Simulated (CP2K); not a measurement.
Band structure of LaAlNi4 (P1, 6 atoms in the cell).

```yaml
crystal:
  lattice:
    - [4.94747, 0.00000, 0.00000]
    - [-2.26650, 4.39777, 0.00000]
    - [0.00000, 0.00000, 4.02643]
  atoms:
    - { symbol: La, position: [0.49993, 0.50158, 0.99570] }
    - { symbol: Al, position: [0.00249, 0.99950, 0.50982] }
    - { symbol: Ni, position: [0.17181, 0.84093, 0.00498] }
    - { symbol: Ni, position: [0.82534, 0.17094, 0.99578] }
    - { symbol: Ni, position: [0.00337, 0.49930, 0.50045] }
    - { symbol: Ni, position: [0.49706, 0.98776, 0.49328] }
```

Level of theory: PBEsol, GPW, DZVP-MOLOPT-SR-GTH basis, GTH-PBE potentials (GTH_POTENTIALS) (CP2K 2026.2).

Settings: CUTOFF = 600 Ry; REL_CUTOFF = 60 Ry; SMEAR/METHOD = GAUSSIAN; SIGMA = 0.2 eV; KPOINTS/SCHEME = MONKHORST-PACK 4 4 4; GAMMA_CENTERED = T; XC_FUNCTIONAL = PBE:PBESOL; La/BASIS_SET = DZVP-MOLOPT-SR-GTH; La/POTENTIAL = GTH-PBE-q11; Al/BASIS_SET = DZVP-MOLOPT-SR-GTH; Al/POTENTIAL = GTH-PBE-q3; Ni/BASIS_SET = DZVP-MOLOPT-SR-GTH; Ni/POTENTIAL = GTH-PBE-q18; METHOD = GPW.

The starting cell comes from a database of computed structures (which also holds hypothetical and non-ambient phases and stackings), without a prior relaxation at this level. Its atoms were displaced at random from the sites of space group no. 65. Spin polarisation is off. Values carry the incompleteness of an atom-centred basis. The potentials were made for another functional than the one used.

Levels in eV from the Fermi level, bands 40 to 45:
| point | 40 | 41 | 42 | 43 | 44 | 45 |
|---|---|---|---|---|---|---|
| Γ | -0.78 | -0.08 | -0.07 | 0.14 | 0.42 | 0.70 |
| X | -0.90 | -0.77 | -0.71 | -0.63 | 0.79 | 1.84 |
| S | -0.85 | -0.81 | -0.73 | -0.26 | 0.12 | 1.31 |
| R | -0.89 | -0.87 | -0.66 | -0.47 | -0.28 | 0.83 |
| A | -0.85 | -0.69 | -0.62 | -0.12 | -0.01 | 0.34 |
| Z | -0.80 | -0.74 | -0.64 | -0.56 | -0.30 | -0.19 |
| Y | -0.96 | -0.85 | -0.73 | -0.05 | 0.63 | 1.03 |
| X1 | -0.90 | -0.77 | -0.71 | -0.63 | 0.79 | 1.84 |
| A1 | -0.85 | -0.69 | -0.62 | -0.12 | -0.01 | 0.34 |
| T | -0.66 | -0.61 | -0.59 | -0.11 | 0.02 | 1.19 |

Bands cross the Fermi level along this path, so the cell is metallic at this level.

Higher empty bands are left out: an atom-centred basis made for the valence describes them poorly.
